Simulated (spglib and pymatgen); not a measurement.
Space group P-6m2 (No. 187); a = b = 4.297 Å, c = 4.779 Å, α = β = 90.00°, γ = 120.00°

```csv
atom,site,symmetry,x,y,z
Sr,1a,-6m2,0.0000,0.0000,0.0000
Al,1f,-6m2,0.6667,0.3333,0.5000
Ge,1d,-6m2,0.3333,0.6667,0.5000
```

The cell is strained by +2 % along [111]; perpendicular directions and fractional coordinates are kept.

### Question
Give the symmetry of the changed crystal and its independent sites.

### Answer
Monoclinic, point group 2 (order 2, from 12), Pearson symbol mS6. Sites in one of the equivalent settings:

Space group C2 (No. 5); a = 4.335 Å, b = 7.442 Å, c = 4.832 Å, α = γ = 90.00°, β = 91.13°

| atom | site | symmetry | x | y | z |
|---|---|---|---|---|---|
| Sr | 2a | 2 | 0.0000 | 0.0000 | 0.0000 |
| Al | 2b | 2 | 0.5000 | 0.1667 | 0.5000 |
| Ge | 2b | 2 | 0.5000 | 0.8333 | 0.5000 |

Coordinates from mp-13311 of the Materials Project (computed, not measured). By spglib and pymatgen, symprec 0.01 Å.
